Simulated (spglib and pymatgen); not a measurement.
Ce2CdPd2 in P4/mbm

Space group P4/mbm (No. 127); a = b = 7.821 Å, c = 3.857 Å, α = β = γ = 90.00°

| atom | site | symmetry | x | y | z |
|---|---|---|---|---|---|
| Ce | 4h | m.2m | 0.3264 | 0.1736 | 0.5000 |
| Cd | 2a | 4/m.. | 0.0000 | 0.0000 | 0.0000 |
| Pd | 4g | m.2m | 0.1293 | 0.3707 | 0.0000 |

In the conventional cell, repeated periodically, the Ce atom at (0.3264, 0.1736, 0.5000) of the first cell is removed; no atom relaxes.

### Question
What space group results, and how do the sites split?

### Answer
Orthorhombic, point group mm2 (order 4, from 16), Pearson symbol oS18. Geometry alone; nothing is said of energy. Sites in one of the equivalent settings:

Space group Amm2 (No. 38); a = 3.857 Å, b = c = 11.061 Å, α = β = γ = 90.00°

```tsv
atom	site	symmetry	x	y	z
Ce	4e	m..	0.5000	0.1736	0.5000
Ce	2b	mm2	0.5000	0.5000	0.6736
Cd	4d	m..	0.0000	0.2500	0.2500
Pd	2a	mm2	0.0000	0.0000	0.6293
Pd	2a	mm2	0.0000	0.0000	0.3707
Pd	4d	m..	0.0000	0.1294	0.0000
```

The structure is the DFT-relaxed one (GGA, GGA+U or r2SCAN) of Materials Project entry mp-11965. (spglib and pymatgen; tolerance 0.01 Å.)
